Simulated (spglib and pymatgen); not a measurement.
# Nd3(P3Pd10)2 structure problem

Space group Fm-3m (No. 225); a = b = c = 12.286 Å, α = β = γ = 90.00°

```
atom  site  symmetry       x       y       z
----  ----  --------  ------  ------  ------
Nd      8c      -43m  0.2500  0.2500  0.2500
Nd      4a      m-3m  0.0000  0.0000  0.0000
P      24e      4m.m  0.0000  0.0000  0.2627
Pd     32f       .3m  0.3861  0.3861  0.3861
Pd     48h      m.m2  0.0000  0.1735  0.1735
```

### Question
Which lines does a powder of this crystal give with Cu Kα radiation (λ = 1.54184 Å)?

### Answer
Simulated powder pattern, Cu Kα, λ = 1.54184 Å (kinematic, ideal powder, no thermal factors, no anomalous dispersion; the 30 strongest lines at most, above 1 %, up to 2θ = 90°):

```json
[
 {"2θ (°)": "24.02", "d (Å)": "3.704", "I/Imax (%)": "2.4", "hkl": "(311)"},
 {"2θ (°)": "32.59", "d (Å)": "2.747", "I/Imax (%)": "24", "hkl": "(420)"},
 {"2θ (°)": "35.81", "d (Å)": "2.508", "I/Imax (%)": "30", "hkl": "(422)"},
 {"2θ (°)": "38.06", "d (Å)": "2.364", "I/Imax (%)": "100", "hkl": "(333)+(511)"},
 {"2θ (°)": "41.58", "d (Å)": "2.172", "I/Imax (%)": "30", "hkl": "(440)"},
 {"2θ (°)": "43.58", "d (Å)": "2.077", "I/Imax (%)": "24", "hkl": "(531)"},
 {"2θ (°)": "44.23", "d (Å)": "2.048", "I/Imax (%)": "8.9", "hkl": "(600)+(442)"},
 {"2θ (°)": "46.76", "d (Å)": "1.943", "I/Imax (%)": "2.2", "hkl": "(620)"},
 {"2θ (°)": "48.59", "d (Å)": "1.874", "I/Imax (%)": "1.5", "hkl": "(533)"},
 {"2θ (°)": "49.19", "d (Å)": "1.852", "I/Imax (%)": "12", "hkl": "(622)"},
 {"2θ (°)": "53.81", "d (Å)": "1.704", "I/Imax (%)": "3.0", "hkl": "(640)"},
 {"2θ (°)": "60.26", "d (Å)": "1.536", "I/Imax (%)": "4.4", "hkl": "(800)"},
 {"2θ (°)": "61.81", "d (Å)": "1.501", "I/Imax (%)": "1.8", "hkl": "(733)"},
 {"2θ (°)": "62.32", "d (Å)": "1.490", "I/Imax (%)": "7.3", "hkl": "(644)+(820)"},
 {"2θ (°)": "64.34", "d (Å)": "1.448", "I/Imax (%)": "28", "hkl": "(660)+(822)"},
 {"2θ (°)": "65.83", "d (Å)": "1.419", "I/Imax (%)": "13", "hkl": "(751)+(555)"},
 {"2θ (°)": "66.33", "d (Å)": "1.409", "I/Imax (%)": "1.4", "hkl": "(662)"},
 {"2θ (°)": "68.28", "d (Å)": "1.374", "I/Imax (%)": "2.1", "hkl": "(840)"},
 {"2θ (°)": "69.73", "d (Å)": "1.349", "I/Imax (%)": "5.4", "hkl": "(911)+(753)"},
 {"2θ (°)": "72.12", "d (Å)": "1.310", "I/Imax (%)": "1.1", "hkl": "(664)"},
 {"2θ (°)": "73.54", "d (Å)": "1.288", "I/Imax (%)": "3.6", "hkl": "(931)"},
 {"2θ (°)": "75.87", "d (Å)": "1.254", "I/Imax (%)": "17", "hkl": "(844)"},
 {"2θ (°)": "77.27", "d (Å)": "1.235", "I/Imax (%)": "9.1", "hkl": "(933)+(771)"},
 {"2θ (°)": "77.73", "d (Å)": "1.229", "I/Imax (%)": "3.7", "hkl": "(860)+(10 0 0)"},
 {"2θ (°)": "80.94", "d (Å)": "1.188", "I/Imax (%)": "1.5", "hkl": "(951)+(773)"},
 {"2θ (°)": "81.40", "d (Å)": "1.182", "I/Imax (%)": "1.5", "hkl": "(666)+(10 2 2)"},
 {"2θ (°)": "84.58", "d (Å)": "1.146", "I/Imax (%)": "2.5", "hkl": "(953)"},
 {"2θ (°)": "85.03", "d (Å)": "1.141", "I/Imax (%)": "3.5", "hkl": "(10 4 0)+(864)"},
 {"2θ (°)": "86.84", "d (Å)": "1.122", "I/Imax (%)": "2.1", "hkl": "(10 4 2)"},
 {"2θ (°)": "88.20", "d (Å)": "1.108", "I/Imax (%)": "2.8", "hkl": "(11 1 1)+(775)"}
]
```

Coordinates from mp-1209966 of the Materials Project (computed, not measured). Worked out with spglib and pymatgen to 0.01 Å.
